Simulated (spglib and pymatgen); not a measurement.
Space group P2₁/m (No. 11); a = 3.357 Å, b = 8.195 Å, c = 5.811 Å, α = γ = 90.00°, β = 105.82°

```
atom  site  symmetry       x       y       z
----  ----  --------  ------  ------  ------
Pb      2a        -1  0.0000  0.0000  0.0000
Pb      2e         m  0.2922  0.2500  0.5462
O       2e         m  0.0723  0.7500  0.1506
O       4f         1  0.6195  0.0353  0.2521
```

Problem. Generate every atomic position in the conventional cell.

Solution. 10 atoms, in fractional coordinates:

| atom | x | y | z |
|---|---|---|---|
| Pb | 0.0000 | 0.0000 | 0.0000 |
| Pb | 0.0000 | 0.5000 | 0.0000 |
| Pb | 0.2922 | 0.2500 | 0.5462 |
| Pb | 0.7078 | 0.7500 | 0.4538 |
| O | 0.0723 | 0.7500 | 0.1506 |
| O | 0.9277 | 0.2500 | 0.8494 |
| O | 0.3805 | 0.5353 | 0.7479 |
| O | 0.3805 | 0.9647 | 0.7479 |
| O | 0.6195 | 0.0353 | 0.2521 |
| O | 0.6195 | 0.4647 | 0.2521 |

The structure is the DFT-relaxed one (GGA, GGA+U or r2SCAN) of Materials Project entry mp-1179959. (spglib and pymatgen; tolerance 0.01 Å.)
